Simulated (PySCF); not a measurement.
Gas-phase reaction: Ga₂H₆ + 2 C₃H₈ = 2 GaH(CH₃)₂ + 2 CH₄

Computed with PySCF and rigid-rotor harmonic-oscillator thermochemistry at 1 bar. † marks an energy on the PBE0/def2-TZVP geometry and frequencies; other levels use their own. MP2 freezes the core. 6-31G* has spherical d functions here. All species are closed-shell singlets. Ga: all electrons, no relativistic terms. Methyl groups turn as free rotors in GaH(CH₃)₂. Ga₂H₆, GaH(CH₃)₂: computed as isolated molecules; such fragments, hydroxides, amides, oligomers or adducts are transient or little studied in the gas. MP2 isn't extrapolated to the basis-set limit; its ΔH°(298 K) is -15.9 kJ in def2-SVP and -52.7 kJ in def2-TZVPP. The harmonic model lacks anharmonicity and excited electronic states, which grow with temperature; levels with a mode under 35 cm⁻¹ are left out. Internal rotation in C₃H₈ is treated as a harmonic vibration of one conformer, which makes the entropy rough.

ΔH° and ΔS° at 298 K: BLYP/def2-TZVP† -71 kJ, 178 J/K; HF/6-31G* -40 kJ, 177 J/K; HF/def2-TZVP† -46 kJ, 178 J/K; M06-2X/def2-TZVP† -47 kJ, 178 J/K; MP2/def2-TZVPP† -53 kJ, 178 J/K; PBE/def2-TZVP† -38 kJ, 178 J/K.

Task: With the heat capacities included, give log10 K (1 bar) at 600, 800, 1200, 1800, 2000 K from BLYP/def2-TZVP†, HF/6-31G*, HF/def2-TZVP†, M06-2X/def2-TZVP†, MP2/def2-TZVPP†, PBE/def2-TZVP†.

Result: 
| T (K) | BLYP/def2-TZVP† | HF/6-31G* | HF/def2-TZVP† | M06-2X/def2-TZVP† | MP2/def2-TZVPP† | PBE/def2-TZVP† |
|---|---|---|---|---|---|---|
| 600 | 15.5 | 12.8 | 13.4 | 13.4 | 14.0 | 12.6 |
| 800 | 14.0 | 11.9 | 12.4 | 12.4 | 12.8 | 11.8 |
| 1200 | 12.2 | 10.8 | 11.1 | 11.2 | 11.4 | 10.8 |
| 1800 | 10.8 | 9.8 | 10.1 | 10.1 | 10.2 | 9.8 |
| 2000 | 10.4 | 9.6 | 9.8 | 9.8 | 10.0 | 9.6 |
